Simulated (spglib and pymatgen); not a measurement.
Space group F-43m (No. 216); a = 7.235 Å, b = 7.235 Å, c = 7.235 Å, α = 90.00°, β = 90.00°, γ = 90.00°

| atom | site | symmetry | x | y | z |
|---|---|---|---|---|---|
| Sm | 4d | -43m | 0.7500 | 0.7500 | 0.7500 |
| In | 4a | -43m | 0.0000 | 0.0000 | 0.0000 |
| Cu | 16e | .3m | 0.3744 | 0.3744 | 0.3744 |

In the conventional cell, repeated periodically, the In atom at (0.0000, 0.0000, 0.0000) of the first cell is removed; no atom relaxes.

### Question
What space group results, and how do the sites split?

### Answer
Cubic, point group -43m (order 24, from 24), Pearson symbol cP23. Geometry alone; nothing is said of energy. Sites in one of the equivalent settings:

Space group P-43m (No. 215); a = 7.235 Å, b = 7.235 Å, c = 7.235 Å, α = 90.00°, β = 90.00°, γ = 90.00°

```json
[
 {"atom": "Sm", "site": "4e", "symmetry": ".3m", "x": "0.7500", "y": "0.7500", "z": "0.7500"},
 {"atom": "Cu", "site": "12i", "symmetry": "..m", "x": "0.1256", "y": "0.1256", "z": "0.3744"},
 {"atom": "In", "site": "3c", "symmetry": "-42.m", "x": "0.0000", "y": "0.5000", "z": "0.5000"},
 {"atom": "Cu", "site": "4e", "symmetry": ".3m", "x": "0.3744", "y": "0.3744", "z": "0.3744"}
]
```

The structure is the DFT-relaxed one (GGA, GGA+U or r2SCAN) of Materials Project entry mp-1206095. Worked out with spglib and pymatgen to 0.01 Å.
